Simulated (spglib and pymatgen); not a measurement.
# SbRh3 in Pm-3m

Space group Pm-3m (No. 221); a = b = c = 3.9289 Å, α = β = γ = 90.00°

```csv
atom,site,symmetry,x,y,z
Sb,1a,m-3m,0.0000,0.0000,0.0000
Rh,3c,4/mm.m,0.0000,0.5000,0.5000
```

Question: List all atoms of the conventional cell.

Answer: 4 atoms, in fractional coordinates:

| atom | x | y | z |
|---|---|---|---|
| Sb | 0.0000 | 0.0000 | 0.0000 |
| Rh | 0.0000 | 0.5000 | 0.5000 |
| Rh | 0.5000 | 0.0000 | 0.5000 |
| Rh | 0.5000 | 0.5000 | 0.0000 |

The structure is the DFT-relaxed one (GGA, GGA+U or r2SCAN) of Materials Project entry mp-973342. Worked out with spglib and pymatgen to 0.01 Å.
